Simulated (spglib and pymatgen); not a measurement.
## Sn$_{3}$BrF$_{5}$ structure problem

This cell was written in a non-standard basis with a shifted origin.

```
CELL_PARAMETERS angstrom
    -10.99663   -14.65823     1.86965
     13.77057    -9.20055   -10.90911
     -1.31018    11.52672     6.60956
ATOMIC_POSITIONS crystal
  Br 0.58152 0.53307 0.57827
  Br 0.06592 0.77227 0.54707
  Br 0.81112 0.01747 0.79227
  Br 0.83632 0.28787 0.33307
  F  0.86082 0.67717 0.50657
  F  0.00622 0.73147 0.04907
  F  0.69102 0.12367 0.62607
  F  0.12542 0.44177 0.27117
  F  0.12242 0.60937 0.66127
  F  0.33862 0.00957 0.77767
  F  0.46212 0.41277 0.94987
  F  0.70792 0.91517 0.19807
  F  0.30882 0.29577 0.34767
  F  0.52202 0.86357 0.85417
  F  0.52502 0.69597 0.46407
  F  0.18532 0.89257 0.17547
  F  0.93952 0.39017 0.92727
  F  0.95642 0.18167 0.49927
  F  0.96152 0.06497 0.71407
  F  0.66412 0.26757 0.91667
  F  0.98332 0.03777 0.20867
  F  0.68592 0.24037 0.41127
  F  0.78662 0.62817 0.61877
  F  0.64122 0.57387 0.07627
  Sn 0.97962 0.96597 0.90777
  Sn 0.66782 0.33937 0.21757
  Sn 0.61312 0.81417 0.17127
  Sn 0.42852 0.12957 0.48667
  Sn 0.21892 0.17577 0.63867
  Sn 0.76182 0.69267 0.14317
  Sn 0.23142 0.71777 0.65957
  Sn 0.18082 0.40787 0.77737
  Sn 0.88562 0.61267 0.98217
  Sn 0.41602 0.58757 0.46577
  Sn 0.46662 0.89747 0.34797
  Sn 0.03432 0.49117 0.95407
```

Question: Find the space group, the conventional cell and the occupied Wyckoff positions.

Answer: Monoclinic, point group 2/m, Pearson symbol mP36; the primitive cell holds 36 atoms. Sites, in one of the equivalent choices of origin:

Space group P2₁/c (No. 14); a = 4.259 Å, b = 12.654 Å, c = 13.385 Å, α = γ = 90.00°, β = 108.33°

```
atom  site  symmetry       x       y       z
----  ----  --------  ------  ------  ------
Sn      4e         1  0.0318  0.3759  0.1574
Sn      4e         1  0.4471  0.1577  0.3721
Sn      4e         1  0.5405  0.1024  0.1019
Br      4e         1  0.1352  0.6226  0.6226
F       4e         1  0.1419  0.1568  0.1580
F       4e         1  0.6271  0.4887  0.1217
F       4e         1  0.0806  0.6177  0.0126
F       4e         1  0.5924  0.2749  0.1037
F       4e         1  0.2609  0.6013  0.2255
```

Structure: Materials Project mp-23452, relaxed with DFT. (spglib and pymatgen; tolerance 0.01 Å.)
